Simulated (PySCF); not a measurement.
Gas-phase reaction: 2 Li + 2 Cl = Li2Cl2

Computed with PySCF and rigid-rotor harmonic-oscillator thermochemistry at 1 bar. The comparison is the NASA 1993 polynomial table, which mixes measured and estimated data. † marks an energy on the PBE0/def2-TZVP geometry and frequencies; other levels use their own. MP2 and CCSD(T) freeze the core. Open shells (unrestricted): Li (multiplicity 2), Cl (multiplicity 2); the rest are closed-shell singlets. Spin-orbit splitting is ignored; it lowers the true energy and changes the entropy of Cl. B3LYP is the form with VWN-RPA correlation. For Li the outer core is correlated in a valence basis, which is rough. For this reaction the table lies outside the span of B3LYP, CCSD(T), M06-2X, MP2, PBE0, r2SCAN, ωB97M-V, ωB97X-V in their largest bases here; which side is off was not settled. MP2 isn't extrapolated to the basis-set limit. CCSD(T) isn't extrapolated to the basis-set limit. The table's entry may be an old estimate for Li2Cl2 (not checked at source).

```json
[
 {"level": "table", "ΔH°(298 K), kJ": "-1159.7"},
 {"level": "B3LYP/def2-TZVP†", "ΔH°(298 K), kJ": "-1106.3"},
 {"level": "CCSD(T)/def2-SVP†", "ΔH°(298 K), kJ": "[?]"},
 {"level": "MP2/def2-SVP†", "ΔH°(298 K), kJ": "-1079.4"},
 {"level": "MP2/def2-TZVPP†", "ΔH°(298 K), kJ": "-1126.9"},
 {"level": "PBE/def2-SVP", "ΔH°(298 K), kJ": "[?]"},
 {"level": "PBE/def2-TZVP†", "ΔH°(298 K), kJ": "[?]"},
 {"level": "PBE0/def2-SVP†", "ΔH°(298 K), kJ": "-1137.4"},
 {"level": "PBE0/def2-TZVP", "ΔH°(298 K), kJ": "[?]"},
 {"level": "ωB97M-V/def2-TZVP†", "ΔH°(298 K), kJ": "-1154.9"}
]
```

Some entries are withheld; supply them.


- CCSD(T)/def2-SVP†, ΔH°(298 K), kJ: -1059.8
- PBE/def2-SVP, ΔH°(298 K), kJ: -1144.5
- PBE/def2-TZVP†, ΔH°(298 K), kJ: -1112.5
- PBE0/def2-TZVP, ΔH°(298 K), kJ: -1106.1
